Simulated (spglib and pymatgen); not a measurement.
GdFe4B: one structure

This cell was written in a non-standard basis with a shifted origin.

```
GdFe4B
1.0
   -5.20941     6.76409     1.62892
    8.60753     1.20179     0.10156
    9.45933     6.03478    -1.28249
B Fe Gd
2 8 2
Direct
  0.46686   0.46447   0.16718
  0.80019   0.79780   0.16718
  0.30019   0.29780   0.66718
  0.34834   0.84596   0.45236
  0.91870   0.41632   0.88200
  0.41870   0.41632   0.38200
  0.41870   0.91632   0.88200
  0.96686   0.96447   0.66718
  0.84834   0.34596   0.45236
  0.84834   0.84596   0.95236
  0.63352   0.63114   0.66718
  0.13352   0.13114   0.16718
```

Problem. Determine the space group and list the independent atoms.

Solution. Hexagonal, point group 6/mmm, Pearson symbol hP12; the primitive cell holds 12 atoms. Sites, in one of the equivalent choices of origin:

Space group P6/mmm (No. 191); a = b = 5.099 Å, c = 7.039 Å, α = β = 90.00°, γ = 120.00°

```csv
atom,site,symmetry,x,y,z
Gd,1a,6/mmm,0.0000,0.0000,0.0000
Gd,1b,6/mmm,0.0000,0.0000,0.5000
Fe,2c,-6m2,0.3333,0.6667,0.0000
Fe,6i,2mm,0.5000,0.5000,0.2852
B,2d,-6m2,0.3333,0.6667,0.5000
```

Structure: Materials Project mp-1102349, relaxed with DFT. By spglib and pymatgen, symprec 0.01 Å.
